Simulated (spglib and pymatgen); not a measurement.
Simulated powder pattern, Cu Kα, λ = 1.54184 Å (kinematic, ideal powder, no thermal factors, no anomalous dispersion; the 14 strongest lines at most, above 1 %, up to 2θ = 90°):

| 2θ (°) | I/Imax (%) |
|---|---|
| 11.03 | 29 |
| 17.80 | 23 |
| 26.27 | 100 |
| 28.07 | 42 |
| 28.14 | 85 |
| 29.04 | 47 |
| 36.84 | 22 |
| 40.84 | 63 |
| 46.95 | 26 |
| 48.46 | 22 |
| 48.60 | 28 |
| 48.69 | 37 |
| 49.73 | 26 |
| 55.95 | 25 |

Q: Which structure gives this pattern?
(A) Rb2TaF7, Pmmn, origin choice 1 (No. 59), a = 5.8237 Å, b = 5.8890 Å, c = 10.4652 Å, α = β = γ = 90.00°
(B) Rb3ScF6, P4/mnc (No. 128), a = b = 6.3808 Å, c = 9.4276 Å, α = β = γ = 90.00°
(C) RbNdF4, Pnma (No. 62), a = 6.3566 Å, b = 3.7572 Å, c = 16.0446 Å, α = β = γ = 90.00°
(D) Rb3SiF7, P4/mbm (No. 127), a = b = 7.8929 Å, c = 5.7895 Å, α = β = γ = 90.00°

A: C, RbNdF4, Pnma (No. 62), a = 6.3566 Å, b = 3.7572 Å, c = 16.0446 Å, α = β = γ = 90.00°

Other candidates: Rb3SiF7, DFT-relaxed, Materials Project mp-12243; Rb3ScF6, DFT-relaxed, Materials Project mp-1209282; Rb2TaF7, DFT-relaxed, Materials Project mp-1219778.

Structure: Materials Project mp-1209225, relaxed with DFT. Worked out with spglib and pymatgen to 0.01 Å.
